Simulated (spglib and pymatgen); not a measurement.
ZrHg: one structure

```cif
data_HgZr
_chemical_formula_sum 'Zr1 Hg1'
_space_group_name_H-M_alt 'P4/mmm'
_space_group_IT_number 123
_space_group_name_Hall '-P 4 2'
_cell_length_a 3.14801
_cell_length_b 3.14801
_cell_length_c 4.28170
_cell_angle_alpha 90.000
_cell_angle_beta 90.000
_cell_angle_gamma 90.000
loop_
_atom_site_label
_atom_site_type_symbol
_atom_site_symmetry_multiplicity
_atom_site_Wyckoff_symbol
_atom_site_fract_x
_atom_site_fract_y
_atom_site_fract_z
_atom_site_occupancy
Zr1 Zr 1 d 0.50000 0.50000 0.50000 1
Hg1 Hg 1 a 0.00000 0.00000 0.00000 1
```

**Question.** Compute the powder pattern for Cu Kα radiation (λ = 1.54184 Å).

**Answer.** Simulated powder pattern, Cu Kα, λ = 1.54184 Å (kinematic, ideal powder, no thermal factors, no anomalous dispersion; the 30 strongest lines at most, above 1 %, up to 2θ = 90°):

| 2θ (°) | I/Imax (%) | hkl |
|---|---|---|
| 20.75 | 12 | (001) |
| 28.35 | 12 | (100) |
| 35.39 | 100 | (101) |
| 40.53 | 35 | (110) |
| 42.21 | 15 | (002) |
| 45.95 | 6.8 | (111) |
| 51.63 | 4.9 | (102) |
| 58.65 | 12 | (200) |
| 59.95 | 22 | (112) |
| 62.91 | 2.8 | (201) |
| 66.40 | 2.4 | (210) |
| 70.40 | 27 | (211) |
| 72.75 | 13 | (103) |
| 74.88 | 12 | (202) |
| 79.83 | 1.5 | (113) |
| 81.90 | 2.8 | (212) |
| 87.68 | 4.0 | (220) |

The structure is the DFT-relaxed one (GGA, GGA+U or r2SCAN) of Materials Project entry mp-2510. Worked out with spglib and pymatgen to 0.01 Å.
